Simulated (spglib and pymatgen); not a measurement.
Space group P4/mbm (No. 127); a = 8.0293 Å, b = 8.0293 Å, c = 3.8314 Å, α = 90.00°, β = 90.00°, γ = 90.00°

```tsv
atom	site	symmetry	x	y	z
Pr	4h	m.2m	0.1767	0.3233	0.5000
Pd	4g	m.2m	0.3776	0.1224	0.0000
Pb	2a	4/m..	0.0000	0.0000	0.0000
```

Which reflections appear in the electron diffraction pattern down [110]?

one of each Friedel pair, out to 0.74 1/Å (kinematic intensities, thin crystal, no double diffraction; above 0.5 % of the strongest):

| hkl | g (1/Å) | d (Å) | I (%) |
|---|---|---|---|
| 001 | 0.261 | 3.831 | 1.5 |
| 1 -1 1 | 0.315 | 3.176 | 5.2 |
| 1 -1 -1 | 0.315 | 3.176 | 5.2 |
| 2 -2 0 | 0.352 | 2.839 | 29 |
| 2 -2 1 | 0.438 | 2.281 | 0.9 |
| 2 -2 -1 | 0.438 | 2.281 | 0.9 |
| 002 | 0.522 | 1.916 | 100 |
| 3 -3 0 | 0.528 | 1.893 | 10 |
| 3 -3 1 | 0.589 | 1.697 | 19 |
| 3 -3 -1 | 0.589 | 1.697 | 19 |
| 2 -2 2 | 0.630 | 1.588 | 11 |
| 2 -2 -2 | 0.630 | 1.588 | 11 |
| 4 -4 0 | 0.705 | 1.419 | 21 |
| 3 -3 2 | 0.743 | 1.346 | 4.9 |
| 3 -3 -2 | 0.743 | 1.346 | 4.9 |

The structure is the DFT-relaxed one (GGA, GGA+U or r2SCAN) of Materials Project entry mp-672187. Analysis: spglib and pymatgen, 0.01 Å.
